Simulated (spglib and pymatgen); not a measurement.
**Ga$_{3}$GePt$_{8}$: a form to analyse**

Space group Pm (No. 6); a = 5.587 Å, b = 4.126 Å, c = 8.001 Å, α = γ = 90.00°, β = 90.14°

| atom | site | symmetry | x | y | z |
|---|---|---|---|---|---|
| Ga | 1a | m | 0.6960 | 0.0000 | 0.6018 |
| Ga | 1b | m | 0.7998 | 0.5000 | 0.1078 |
| Ga | 1b | m | 0.3049 | 0.5000 | 0.3957 |
| Ge | 1a | m | 0.1971 | 0.0000 | 0.8961 |
| Pt | 1a | m | 0.6475 | 0.0000 | 0.9269 |
| Pt | 1a | m | 0.1548 | 0.0000 | 0.5738 |
| Pt | 1b | m | 0.3447 | 0.5000 | 0.0711 |
| Pt | 1b | m | 0.8468 | 0.5000 | 0.4281 |
| Pt | 1a | m | 0.5468 | 0.0000 | 0.2947 |
| Pt | 1a | m | 0.0481 | 0.0000 | 0.2028 |
| Pt | 1b | m | 0.4584 | 0.5000 | 0.7010 |
| Pt | 1b | m | 0.9550 | 0.5000 | 0.8003 |

Problem. List the spots of the zero-order Laue zone for the beam along [001].

Solution. one of each Friedel pair, out to 0.97 1/Å (kinematic intensities, thin crystal, no double diffraction; above 0.5 % of the strongest):

```json
[
 {"hkl": "210", "g (1/Å)": "0.432", "d (Å)": "2.313", "I (%)": "60"},
 {"hkl": "2 -1 0", "g (1/Å)": "0.432", "d (Å)": "2.313", "I (%)": "60"},
 {"hkl": "020", "g (1/Å)": "0.485", "d (Å)": "2.063", "I (%)": "100"},
 {"hkl": "230", "g (1/Å)": "0.810", "d (Å)": "1.234", "I (%)": "20"},
 {"hkl": "2 -3 0", "g (1/Å)": "0.810", "d (Å)": "1.234", "I (%)": "20"},
 {"hkl": "040", "g (1/Å)": "0.970", "d (Å)": "1.031", "I (%)": "26"}
]
```

The structure is the DFT-relaxed one (GGA, GGA+U or r2SCAN) of Materials Project entry mp-1224871. Analysis: spglib and pymatgen, 0.01 Å.
